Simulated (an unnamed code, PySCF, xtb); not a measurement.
Homolysis of single bonds, series silaethenyl-X. Gas-phase values, no solvent. One relaxed conformer stands for each flexible species; it need not be the lowest. Strings in code marks are SMILES.

Quantity: homolytic bond dissociation enthalpy at 298 K (no spin–orbit term), in kJ/mol. The restricted reference of `C=[SiH]CC`, `C=[SiH]C(C)C`, `C=[SiH]C(C)=O` and `C=[SiH]C(=O)O` is unstable towards unrestricted orbitals. Thermal and zero-point terms are GFN2-xTB rigid-rotor harmonic values (xtb).

Level 1: frozen-core MP2/def2-TZVPP // PBE0-D3(BJ)/def2-TZVP (unnamed code)
Level 2: M06-2X/6-31G* // PBE0-D3(BJ)/def2-TZVP (PySCF)
Level 3: PBE/6-31G* // PBE0-D3(BJ)/def2-TZVP (PySCF)
Level 4: SVWN5/6-31G* // PBE0-D3(BJ)/def2-TZVP (PySCF)

```csv
species,level 2,level 3,level 4
"O–C bond of `C=[SiH]OC` (C–Si–O–C torsion 0°), giving `C=[SiH][O]` and `[CH3]`",286.1,262.3,350.9
"C–C bond of `C=[SiH]CC` (C–Si–C–C torsion 1°), giving `[CH2][SiH]=C` (H–C–Si–C torsion 180°) and `[CH3]`",346.9,323.8,400.8
"C–C bond of `C=[SiH]C(C)=O` (C–Si–C–O torsion 0°), giving `C=[SiH][C]=O` (C–Si–C–O torsion 104°) and `[CH3]`",318.5,299.5,376.2
"S–C bond of `C=[SiH]SC` (C–Si–S–C torsion 0°), giving `C=[SiH][S]` and `[CH3]`",238.9,230.2,305.6
"C–C bond of `C=[SiH]C(C)C` (C–Si–C–C torsion 1°), giving `C=[SiH][CH]C` (C–Si–C–C torsion 0°) and `[CH3]`",338.5,309.6,387.5
"C–O bond of `C=[SiH]C(=O)O` (C–Si–C–O torsion 0°, Si–C–O–H torsion -180°), giving `C=[SiH][C]=O` (C–Si–C–O torsion 104°) and `[OH]`",431.6,426.7,527.7
```

Question: What does level 1 give for each?

Answer: 
- O–C bond of `C=[SiH]OC` (C–Si–O–C torsion 0°), giving `C=[SiH][O]` and `[CH3]`: 266.1
- C–C bond of `C=[SiH]CC` (C–Si–C–C torsion 1°), giving `[CH2][SiH]=C` (H–C–Si–C torsion 180°) and `[CH3]`: 365.6
- C–C bond of `C=[SiH]C(C)=O` (C–Si–C–O torsion 0°), giving `C=[SiH][C]=O` (C–Si–C–O torsion 104°) and `[CH3]`: 356.8
- S–C bond of `C=[SiH]SC` (C–Si–S–C torsion 0°), giving `C=[SiH][S]` and `[CH3]`: 249.9
- C–C bond of `C=[SiH]C(C)C` (C–Si–C–C torsion 1°), giving `C=[SiH][CH]C` (C–Si–C–C torsion 0°) and `[CH3]`: 362.2
- C–O bond of `C=[SiH]C(=O)O` (C–Si–C–O torsion 0°, Si–C–O–H torsion -180°), giving `C=[SiH][C]=O` (C–Si–C–O torsion 104°) and `[OH]`: 482.9
